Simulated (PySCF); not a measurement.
Gas-phase reaction: 4 H + 3 H3SiCCH + 2 SiHCl3 = 3 (CH3)2SiCl2 + 2 Si

Computed with PySCF (xtb for GFN2) and rigid-rotor harmonic-oscillator thermochemistry at 1 bar. † marks an energy on the PBE0/def2-TZVP geometry and frequencies; other levels use their own. MP2 freezes the core. 6-31G* has spherical d functions here. Open shells (unrestricted): H (multiplicity 2), Si (multiplicity 3); the rest are closed-shell singlets. GFN2 has no spin-polarisation term. Spin-orbit splitting is ignored; it lowers the true energy and changes the entropy of Si. B3LYP is the form with VWN-RPA correlation. MP2 isn't extrapolated to the basis-set limit.

```csv
level,"ΔH°(298 K), kJ"
B3LYP/def2-TZVP†,[?]
GFN2-xTB,[?]
HF/6-31G*,-1054
HF/def2-TZVP†,-964
MP2/def2-SVP†,[?]
MP2/def2-TZVPP†,-1041
PBE/def2-SVP,-1109
PBE0/def2-SVP†,-1182
PBE0/def2-TZVP,[?]
LDA/def2-TZVP†,-1223
```

Some entries are withheld; supply them.


- B3LYP/def2-TZVP†, ΔH°(298 K), kJ: -1053
- GFN2-xTB, ΔH°(298 K), kJ: -787
- MP2/def2-SVP†, ΔH°(298 K), kJ: -1040
- PBE0/def2-TZVP, ΔH°(298 K), kJ: -1135
